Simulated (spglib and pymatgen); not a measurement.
K2LiInF6 structure problem

The cell below is in an arbitrary setting: basis, origin, orientation and order of atoms are not standard.

```xyz
10
Lattice="-6.2558 -8.1069 0.9587 -0.9823 -5.8305 -0.5469 -1.4760 -9.2256 4.2995" Properties=species:S:1:pos:R:3 pbc="T T T"
F     -1.6249    -8.0439     3.4000
F     -4.5118   -10.3996     1.4647
F     -5.2504   -15.0154     3.6077
F     -4.7581   -12.0929     3.8819
F     -1.3786    -6.3505     0.9828
F     -0.8862    -3.4281     1.2569
In    -2.3303    -4.6089     0.2826
K     -4.0177    -7.4844     1.7339
K     -2.1190   -10.9590     3.1308
Li    -6.6874   -16.1904     2.6382
```

Q: What is the symmetry of this crystal? Give space group, standard cell and sites.

A: Cubic, point group m-3m, Pearson symbol cF40; the primitive cell holds 10 atoms. Sites, in one of the equivalent choices of origin:

Space group Fm-3m (No. 225); a = b = c = 8.3974 Å, α = β = γ = 90.00°

| atom | site | symmetry | x | y | z |
|---|---|---|---|---|---|
| K | 8c | -43m | 0.2500 | 0.2500 | 0.2500 |
| Li | 4b | m-3m | 0.5000 | 0.5000 | 0.5000 |
| In | 4a | m-3m | 0.0000 | 0.0000 | 0.0000 |
| F | 24e | 4m.m | 0.0000 | 0.0000 | 0.2506 |

Coordinates from mp-1111671 of the Materials Project (computed, not measured). Worked out with spglib and pymatgen to 0.01 Å.
